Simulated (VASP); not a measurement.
# CrTe2 with PBEsol + D3(BJ) + U: from relaxation to properties, part 5 of 11

Aim: relax CrTe2, then compute properties on the relaxed cell. The start is a computed cell from the Materials Project.

VASP 6.6.1, plane waves and PAW; the level of theory is named at each step.

Still holding for the runs below: The k-mesh is coarse for a metal. A U on the itinerant d states of such a compound is hard to justify; it moves the bands at the Fermi level and favours large moments.

So far. Step 5 (Magnetic start: antiferromagnetic, q = (1/2, 1/2, 0)): The energy lies +25.4 meV an atom from the first pattern. The run ends antiferromagnetic with a largest moment of 3.37 μB, and the mesh shows no gap. Step 6 (The orders side by side): The session goes on in the lowest magnetic state found: antiferromagnetic, q = (0, 0, 1/2). The patterns fill cells of other size, so they are sampled unlike, which blurs small differences between them. The next one lies 8.8 meV an atom higher.

**7. Full relaxation (PBEsol + D3(BJ) + U)**

This step: PBEsol with D3(BJ), DFT+U (Cr d 4 eV), spin-polarised from an antiferromagnetic start; plane waves and PAW (Cr_pv, Te) (VASP 6.6.1).

The start need not lie at this functional's minimum. ISIF = 3 frees volume, shape and positions, and EDIFFG sets the threshold on forces and stress at which the search stops.

File INCAR:

```
SYSTEM = CrTe2
PREC = Accurate
ENCUT = 400
EDIFF = 1E-06
NELM = 100
ISMEAR = 0
SIGMA = 0.05
LREAL = .FALSE.
ALGO = Normal
GGA = PS
IVDW = 12
NBANDS = 33
ISPIN = 2
MAGMOM = 3.46 -3.46 -0.24 0.24 -0.24 0.24
LDAU = .TRUE.
LDAUTYPE = 2
LDAUL = 2 -1
LDAUU = 4 0
LDAUJ = 0 0
LDAUPRINT = 1
LASPH = .TRUE.
LMAXMIX = 4
LORBIT = 11
LWAVE = .FALSE.
LCHARG = .FALSE.
KPAR = 8
IBRION = 2
NSW = 60
ISIF = 3
EDIFFG = -0.01
```

File POSCAR:

```
CrTe2
1.0
    3.8632595901      0.0000000000      0.0000000000
   -1.9316297951      3.3456809465      0.0000000000
    0.0000000000      0.0000000000     12.3991064244
Cr Te
2 4
Direct
    0.0000000000      0.0000000000      0.2500000000
    0.0000000000      0.0000000000      0.7500000000
    0.3333333300      0.6666666700      0.1260622650
    0.3333333300      0.6666666700      0.6260622650
    0.6666666700      0.3333333300      0.3739377350
    0.6666666700      0.3333333300      0.8739377350
```

File KPOINTS:

```
Automatic mesh
0
Gamma
8 8 3
0 0 0
```

PAW data sets: Cr_pv and Te (PBE family, release 64).

Launch:

```bash
> mpirun -np 8 vasp_std
```

Output:

```text
[... set-up lines as in an earlier step ...]
 entering main loop
       N       E                     dE             d eps       ncg     rms          rms(c)
DAV:   1     0.326177860455E+03    0.32618E+03   -0.20340E+04  3852   0.107E+03
DAV:   2    -0.413808965384E+01   -0.33032E+03   -0.31619E+03  3550   0.293E+02
DAV:   3    -0.296252288010E+02   -0.25487E+02   -0.23795E+02  4146   0.772E+01
DAV:   4    -0.303981221419E+02   -0.77289E+00   -0.76700E+00  4039   0.132E+01
DAV:   5    -0.304187461510E+02   -0.20624E-01   -0.20619E-01  4703   0.235E+00    0.211E+01
DAV:   6    -0.372778169072E+02   -0.68591E+01   -0.58243E+01  4163   0.606E+01    0.319E+01
DAV:   7    -0.293787160206E+02    0.78991E+01   -0.29995E+01  4041   0.526E+01    0.977E+00
DAV:   8    -0.299622908551E+02   -0.58357E+00   -0.29451E+00  3694   0.758E+00    0.463E+00
DAV:   9    -0.300844990563E+02   -0.12221E+00   -0.35653E-01  4263   0.417E+00    0.269E+00
DAV:  10    -0.300634977555E+02    0.21001E-01   -0.19540E-01  4203   0.393E+00    0.174E+00
DAV:  11    -0.300840148211E+02   -0.20517E-01   -0.28375E-02  3915   0.131E+00    0.143E+00
DAV:  12    -0.300932560093E+02   -0.92412E-02   -0.94004E-03  4200   0.679E-01    0.989E-01
DAV:  13    -0.300914747479E+02    0.17813E-02   -0.85982E-03  4291   0.754E-01    0.507E-01
DAV:  14    -0.300912517469E+02    0.22300E-03   -0.24999E-03  3984   0.368E-01    0.258E-01
DAV:  15    -0.300914228361E+02   -0.17109E-03   -0.87267E-04  4132   0.198E-01    0.101E-01
DAV:  16    -0.300914745176E+02   -0.51681E-04   -0.98955E-05  3744   0.668E-02    0.434E-02
DAV:  17    -0.300914805757E+02   -0.60581E-05   -0.29168E-05  4099   0.367E-02    0.264E-02
DAV:  18    -0.300914833859E+02   -0.28102E-05   -0.42123E-06  3961   0.140E-02    0.167E-02
DAV:  19    -0.300914840611E+02   -0.67518E-06   -0.73207E-07  2639   0.638E-03
   1 F= -.32838432E+02 E0= -.32836571E+02  d E =-.328384E+02  mag=     0.0000
 curvature:   0.00 expect dE= 0.000E+00 dE for cont linesearch  0.000E+00
 trial: gam= 0.00000 g(F)=  0.265E-01 g(S)=  0.178E+00 ort = 0.000E+00 (trialstep = 0.100E+01)
 search vector abs. value=  0.205E+00
 bond charge predicted
       N       E                     dE             d eps       ncg     rms          rms(c)
DAV:   1    -0.324865302604E+02   -0.23950E+01   -0.37535E+01  3843   0.592E+01    0.146E+01
DAV:   2    -0.312938465311E+02    0.11927E+01   -0.18815E+01  3943   0.459E+01    0.141E+01
DAV:   3    -0.300327249445E+02    0.12611E+01   -0.61439E+00  4034   0.277E+01    0.444E+00
DAV:   4    -0.300630869154E+02   -0.30362E-01   -0.81757E-01  3786   0.357E+00    0.186E+00
DAV:   5    -0.300377892356E+02    0.25298E-01   -0.95958E-02  3747   0.282E+00    0.113E+00
DAV:   6    -0.300322127740E+02    0.55765E-02   -0.40594E-02  4204   0.167E+00    0.755E-01
DAV:   7    -0.300325313966E+02   -0.31862E-03   -0.86838E-03  4132   0.427E-01    0.646E-01
DAV:   8    -0.300321048411E+02    0.42656E-03   -0.96466E-04  4822   0.303E-01    0.510E-01
DAV:   9    -0.300319973049E+02    0.10754E-03   -0.74461E-04  4308   0.259E-01    0.179E-01
DAV:  10    -0.300320081944E+02   -0.10889E-04   -0.20192E-04  3696   0.964E-02    0.481E-02
DAV:  11    -0.300320059945E+02    0.21998E-05   -0.12721E-05  4206   0.204E-02    0.246E-02
DAV:  12    -0.300320050141E+02    0.98042E-06   -0.50191E-06  3766   0.196E-02
   2 F= -.32964170E+02 E0= -.32962634E+02  d E =-.125738E+00  mag=     0.0000
[... from here on, the cycles between the ionic steps are left out ...]
   3 F= -.32968017E+02 E0= -.32966488E+02  d E =-.129585E+00  mag=     0.0000
   4 F= -.33070208E+02 E0= -.33069054E+02  d E =-.102191E+00  mag=    -0.0000
   5 F= -.33174357E+02 E0= -.33173141E+02  d E =-.206340E+00  mag=     0.0000
   6 F= -.33180099E+02 E0= -.33178998E+02  d E =-.212082E+00  mag=     0.0000
   7 F= -.33207274E+02 E0= -.33206277E+02  d E =-.271748E-01  mag=     0.0000
   8 F= -.33216842E+02 E0= -.33215816E+02  d E =-.367423E-01  mag=    -0.0000
   9 F= -.33216828E+02 E0= -.33215803E+02  d E =-.367283E-01  mag=     0.0000
  10 F= -.33217331E+02 E0= -.33216181E+02  d E =-.503022E-03  mag=     0.0000
  11 F= -.33218384E+02 E0= -.33217154E+02  d E =-.155687E-02  mag=     0.0000
  12 F= -.33216554E+02 E0= -.33215310E+02  d E =0.273274E-03  mag=     0.0000
  13 F= -.33218549E+02 E0= -.33217407E+02  d E =-.172176E-02  mag=     0.0000
  14 F= -.33218555E+02 E0= -.33217438E+02  d E =-.172749E-02  mag=     0.0000
 curvature:  -2.00 expect dE=-0.105E-03 dE for cont linesearch -0.993E-07
 trial: gam= 0.04807 g(F)=  0.333E-04 g(S)=  0.190E-04 ort =-0.577E-05 (trialstep = 0.176E+01)
 search vector abs. value=  0.532E-04
 bond charge predicted
       N       E                     dE             d eps       ncg     rms          rms(c)
DAV:   1    -0.301448519137E+02    0.14735E-03   -0.78175E-03  3342   0.529E-01    0.912E-02
DAV:   2    -0.301447627092E+02    0.89204E-04   -0.35268E-04  4248   0.173E-01    0.688E-02
DAV:   3    -0.301447404214E+02    0.22288E-04   -0.86084E-05  4090   0.987E-02    0.409E-02
DAV:   4    -0.301447306923E+02    0.97291E-05   -0.40067E-05  5082   0.319E-02    0.248E-02
DAV:   5    -0.301447296783E+02    0.10141E-05   -0.59781E-06  3498   0.238E-02    0.120E-02
DAV:   6    -0.301447300344E+02   -0.35610E-06   -0.93856E-07  2016   0.636E-03
  15 F= -.33218611E+02 E0= -.33217495E+02  d E =-.562793E-04  mag=     0.0000
 trial-energy change:   -0.000056  1 .order   -0.000060   -0.000091   -0.000029
 step:   2.5578(harm=  2.5578)  dis= 0.00140  next Energy=   -33.218622 (dE=-0.665E-04)
 reached required accuracy - stopping structural energy minimisation
```

Run time: 8.6 min. Hardware: 8 MPI ranks of Intel Xeon Platinum 8259CL at 2.50GHz (Skylake/Cascade Lake), shared host; peak memory 3.5 GiB; 69 min of CPU time.

Parts of OUTCAR (step 7):

```text
   k-points           NKPTS =     25   k-points in BZ     NKDIM =     25   number of bands    NBANDS=     33

   NELECT =      48.0000    total number of electrons

 Edisp (eV)   -3.07356

atom =   1  type =  1  l = 2

 onsite density matrix

spin component  1

  0.8009 -0.0000  0.0000 -0.1291  0.0000
 -0.0000  0.6803 -0.0000 -0.0000 -0.1291
  0.0000 -0.0000  0.8736 -0.0000  0.0000
 -0.1291 -0.0000 -0.0000  0.6803  0.0000
  0.0000 -0.1291  0.0000  0.0000  0.8009

spin component  2

  0.0613  0.0000  0.0000  0.0521 -0.0000
  0.0000  0.1047  0.0000 -0.0000  0.0521
  0.0000  0.0000  0.0225  0.0000  0.0000
  0.0521 -0.0000  0.0000  0.1047 -0.0000
 -0.0000  0.0521  0.0000 -0.0000  0.0613

 occupancies and eigenvectors

  o =  0.0225  v =  0.0000  0.0000  0.0000  0.0000  0.0000 -0.0000  0.0000  1.0000  0.0000 -0.0000      0.0000  0.0000  0.0000  0.0000  0.0000  0.0000  0.0000  0.0000  0.0000  0.0000
  o =  0.0266  v =  0.0000  0.0000  0.0000  0.0000  0.0000 -0.7819  0.1897 -0.0000  0.5211 -0.2847      0.0000  0.0000  0.0000  0.0000  0.0000  0.0000  0.0000  0.0000  0.0000  0.0000
  o =  0.0266  v =  0.0000  0.0000  0.0000  0.0000  0.0000 -0.2847 -0.5211  0.0000  0.1897  0.7819      0.0000  0.0000  0.0000  0.0000  0.0000  0.0000  0.0000  0.0000  0.0000  0.0000
  o =  0.1394  v =  0.0000  0.0000  0.0000  0.0000  0.0000 -0.5211 -0.2848 -0.0000 -0.7819 -0.1898      0.0000  0.0000  0.0000  0.0000  0.0000  0.0000  0.0000  0.0000  0.0000  0.0000
  o =  0.1394  v =  0.0000  0.0000  0.0000  0.0000  0.0000  0.1898 -0.7819 -0.0000  0.2848 -0.5211      0.0000  0.0000  0.0000  0.0000  0.0000  0.0000  0.0000  0.0000  0.0000  0.0000
  o =  0.5981  v =  0.5045  0.2887 -0.0000  0.7927  0.1837  0.0000  0.0000  0.0000  0.0000  0.0000      0.0000  0.0000  0.0000  0.0000  0.0000  0.0000  0.0000  0.0000  0.0000  0.0000
  o =  0.5981  v =  0.1837 -0.7927  0.0000  0.2887 -0.5045  0.0000  0.0000  0.0000  0.0000  0.0000      0.0000  0.0000  0.0000  0.0000  0.0000  0.0000  0.0000  0.0000  0.0000  0.0000
  o =  0.8736  v =  0.0000 -0.0000 -1.0000 -0.0000  0.0000  0.0000  0.0000  0.0000  0.0000  0.0000      0.0000  0.0000  0.0000  0.0000  0.0000  0.0000  0.0000  0.0000  0.0000  0.0000
  o =  0.8831  v =  0.7927 -0.1837  0.0000 -0.5045  0.2887  0.0000  0.0000  0.0000  0.0000  0.0000      0.0000  0.0000  0.0000  0.0000  0.0000  0.0000  0.0000  0.0000  0.0000  0.0000
  o =  0.8831  v = -0.2887 -0.5045  0.0000  0.1837  0.7927  0.0000  0.0000  0.0000  0.0000  0.0000      0.0000  0.0000  0.0000  0.0000  0.0000  0.0000  0.0000  0.0000  0.0000  0.0000

atom =   2  type =  1  l = 2

 onsite density matrix

spin component  1

  0.0613  0.0000  0.0000  0.0521  0.0000
  0.0000  0.1047  0.0000 -0.0000  0.0521
  0.0000  0.0000  0.0225  0.0000  0.0000
  0.0521 -0.0000  0.0000  0.1047 -0.0000
  0.0000  0.0521  0.0000 -0.0000  0.0613

spin component  2

 occupancies and eigenvectors

  o =  0.0225  v = -0.0000  0.0000  1.0000  0.0000 -0.0000  0.0000  0.0000  0.0000  0.0000  0.0000      0.0000  0.0000  0.0000  0.0000  0.0000  0.0000  0.0000  0.0000  0.0000  0.0000
  o =  0.0266  v = -0.7819  0.1898 -0.0000  0.5210 -0.2848  0.0000  0.0000  0.0000  0.0000  0.0000      0.0000  0.0000  0.0000  0.0000  0.0000  0.0000  0.0000  0.0000  0.0000  0.0000
  o =  0.0266  v = -0.2848 -0.5210  0.0000  0.1898  0.7819  0.0000  0.0000  0.0000  0.0000  0.0000      0.0000  0.0000  0.0000  0.0000  0.0000  0.0000  0.0000  0.0000  0.0000  0.0000
  o =  0.1394  v = -0.5211 -0.2848 -0.0000 -0.7819 -0.1898  0.0000  0.0000  0.0000  0.0000  0.0000      0.0000  0.0000  0.0000  0.0000  0.0000  0.0000  0.0000  0.0000  0.0000  0.0000
  o =  0.1394  v =  0.1898 -0.7819 -0.0000  0.2848 -0.5211  0.0000  0.0000  0.0000  0.0000  0.0000      0.0000  0.0000  0.0000  0.0000  0.0000  0.0000  0.0000  0.0000  0.0000  0.0000
  o =  0.5981  v =  0.0000  0.0000  0.0000  0.0000  0.0000  0.5045  0.2887 -0.0000  0.7927  0.1837      0.0000  0.0000  0.0000  0.0000  0.0000  0.0000  0.0000  0.0000  0.0000  0.0000
  o =  0.5981  v =  0.0000  0.0000  0.0000  0.0000  0.0000  0.1837 -0.7927  0.0000  0.2887 -0.5045      0.0000  0.0000  0.0000  0.0000  0.0000  0.0000  0.0000  0.0000  0.0000  0.0000
  o =  0.8736  v =  0.0000  0.0000  0.0000  0.0000  0.0000  0.0000 -0.0000 -1.0000 -0.0000  0.0000      0.0000  0.0000  0.0000  0.0000  0.0000  0.0000  0.0000  0.0000  0.0000  0.0000
  o =  0.8831  v =  0.0000  0.0000  0.0000  0.0000  0.0000  0.7927 -0.1837  0.0000 -0.5045  0.2887      0.0000  0.0000  0.0000  0.0000  0.0000  0.0000  0.0000  0.0000  0.0000  0.0000
  o =  0.8831  v =  0.0000  0.0000  0.0000  0.0000  0.0000 -0.2887 -0.5045  0.0000  0.1837  0.7927      0.0000  0.0000  0.0000  0.0000  0.0000  0.0000  0.0000  0.0000  0.0000  0.0000

 E-fermi :   7.3295

 spin component 1
 k-point     1 :       0.0000    0.0000    0.0000
  band No.  band energies     occupation
    ...
     16       5.1953      1.00000
     17       5.2199      1.00000
     18       6.3660      1.00000
     19       6.3660      1.00000
     20       6.4183      1.00000
     21       7.5760      0.00000
     22       7.5760      0.00000
     23       8.3753      0.00000
     24       8.3753      0.00000
     25       9.5711      0.00000
    ...

 k-point     2 :       0.1250    0.0000    0.0000
  band No.  band energies     occupation
    ...
     17       5.2767      1.00000
     18       5.7282      1.00000
     19       6.2530      1.00000
     20       6.3035      1.00000
     21       7.0167      1.00000
     22       7.3553      0.23304
     23       7.6340      0.00000
     24       7.9464      0.00000
     25       8.4645      0.00000
     26       9.6225      0.00000
    ...

 Edisp (eV)   -3.07388

  Total       0.01536     0.01536     0.00065    -0.00000     0.00000    -0.00000
  in kB       0.17076     0.17076     0.00722    -0.00000     0.00000    -0.00000
  external pressure =        0.12 kB  Pullay stress =        0.00 kB

 POSITION                                       TOTAL-FORCE (eV/Angst)
 -----------------------------------------------------------------------------------
      0.00000     -0.00000      2.81009         0.000000      0.000000      0.000000
      0.00000     -0.00000      8.43028         0.000000     -0.000000      0.000000
     -0.00000      2.22159      1.26212         0.000000     -0.000000      0.005113
     -0.00000      2.22159      6.88231         0.000000     -0.000000      0.005113
      1.92395      1.11079      4.35806        -0.000000      0.000000     -0.005113
      1.92395      1.11079      9.97825        -0.000000      0.000000     -0.005113
 -----------------------------------------------------------------------------------
    total drift:                               -0.000000     -0.000000      0.000000

  FREE ENERGIE OF THE ION-ELECTRON SYSTEM (eV)
  ---------------------------------------------------
  free  energy   TOTEN  =       -33.2186113766 eV

  energy  without entropy=      -33.2163787605  energy(sigma->0) =      -33.21749507

 reached required accuracy - stopping structural energy minimisation

 magnetization (x)
# of ion       s       p       d       tot
------------------------------------------
    1        0.048   0.040   3.469   3.557
    2       -0.048  -0.040  -3.469  -3.557
    3        0.001  -0.238   0.011  -0.226
    4       -0.001   0.238  -0.011   0.226
    5        0.001  -0.238   0.011  -0.226
    6       -0.001   0.238  -0.011   0.226
--------------------------------------------------
tot         -0.000   0.000  -0.000  -0.000

[... 5 parts as in an earlier step ...]

[... 11 further parts left out ...]
```

CONTCAR:

```
CrTe2
   1.00000000000000
     3.8479018705002646    0.0000000000003510    0.0000000000000000
    -1.9239509352996294    3.3323807711812941   -0.0000000000000000
     0.0000000000000000   -0.0000000000000001   11.2403767196695767
  Cr              Te
     2     4
Direct
     0.0000000000000000    0.0000000000000000    0.2500000000000000
     0.0000000000000000    0.0000000000000000    0.7500000000000000
     0.3333333300000021    0.6666666699999979    0.1122848020499155
     0.3333333300000021    0.6666666699999979    0.6122848020499156
     0.6666666699999979    0.3333333300000021    0.3877151979500845
     0.6666666699999979    0.3333333300000021    0.8877151979500844
```

The magnetic order is the lowest of the few collinear ones that converged above; longer or canted patterns were not tried. With U or an open f shell each start may have settled in an orbital state of its own, so the order itself isn't shown. The cell is doubled for it, so bands and modes from the zone boundary of the chemical cell fold onto Γ and the labels are those of the larger cell. After so large a change of volume the plane waves of the start cell no longer fit, so the final stress carries a basis-set error. The run keeps the 12 symmetry operations of its start, so it cannot find a distortion of lower symmetry.

Relaxation path:

| step | energy less that of the first step (eV) | largest force (eV/Å) | pressure (GPa) | volume (Å³) |
| --- | --- | --- | --- | --- |
| 1 | 0.0000 | 0.3705 | -2.59 | 160.26 |
| 2 | -0.1257 | 0.7276 | 0.51 | 150.46 |
| 3 | -0.1296 | 0.8040 | 1.28 | 148.49 |
| 4 | -0.2318 | 0.6635 | 1.36 | 146.09 |
| 5 | -0.3359 | 0.1388 | 2.77 | 138.86 |
| 6 | -0.3417 | 0.2463 | 2.39 | 140.17 |
| 7 | -0.3688 | 0.0703 | -1.22 | 146.85 |
| 8 | -0.3784 | 0.0292 | -0.05 | 144.52 |
| 9 | -0.3784 | 0.0254 | -0.10 | 144.61 |
| 10 | -0.3789 | 0.0181 | -0.07 | 144.53 |
| 11 | -0.3800 | 0.0013 | -0.06 | 144.28 |
| 12 | -0.3781 | 0.0557 | 0.11 | 143.78 |
| 13 | -0.3801 | 0.0098 | -0.02 | 144.18 |
| 14 | -0.3801 | 0.0131 | 0.00 | 144.15 |
| 15 | -0.3802 | 0.0051 | 0.01 | 144.13 |

| cell as run | before | after | change |
| --- | --- | --- | --- |
| a (Å) | 3.863 | 3.848 | -0.4 % |
| b (Å) | 3.863 | 3.848 | -0.4 % |
| c (Å) | 12.399 | 11.240 | -9.3 % |
| volume (Å³/atom) | 26.71 | 24.02 | -10.1 % |

The atoms that moved most (Å, as changes of fractional coordinates times the final cell):

| atom | dx | dy | dz | length |
| --- | --- | --- | --- | --- |
| Te3 | 0.000 | 0.000 | -0.155 | 0.155 |
| Te4 | 0.000 | 0.000 | -0.155 | 0.155 |
| Te5 | 0.000 | 0.000 | 0.155 | 0.155 |
| Te6 | 0.000 | 0.000 | 0.155 | 0.155 |

Final coordinates:

```
Cr Te
1.0
     3.84790    0.00000    0.00000
    -1.92395    3.33238    0.00000
     0.00000    0.00000   11.24038
Cr Te
2 4
Direct
  0.00000 0.00000 0.25000
  0.00000 0.00000 0.75000
  0.33333 0.66667 0.11228
  0.33333 0.66667 0.61228
  0.66667 0.33333 0.38772
  0.66667 0.33333 0.88772
```

This step gave:

* irreducible k-points: 25
* symmetry operations: 12
* free energy (TOTEN): -33.22 eV
* energy at zero smearing: -33.22 eV
* Fermi energy: 7.330 eV
* pressure: 0.01162 GPa
* SCF cycles over all ionic steps: 145

Spin moment in the PAW sphere by atom:

| atom | spin moment in the PAW sphere (μB) |
| --- | --- |
| Cr1 | 3.56 |
| Cr2 | -3.56 |
| Te3 | -0.23 |
| Te4 | 0.23 |
| Te5 | -0.23 |
| Te6 | 0.23 |

It ends with a largest force of 0.005 eV/Å and a pressure of 0.01 GPa.

[end of part 5 of 11]

[Lines on the potential files, build, host, timing and source positions are cut from VASP's logs without a mark.]

[Logs are printed without paths, hosts, clocks, repeated set-up lines and the standing remarks that a program may print on its own settings, such as how far it seeks lower states.]

[Hosts, paths, dates, database ids (printed as entryN), source tags and the programs' standing remarks are cut or masked in the printed files.]

[A measured line is paired with the nearest computed mode of its activity, which favours agreement.]

[In band tables of VASP the shares of atoms and orbitals are scaled to a sum of 1 inside the atoms' spheres.]
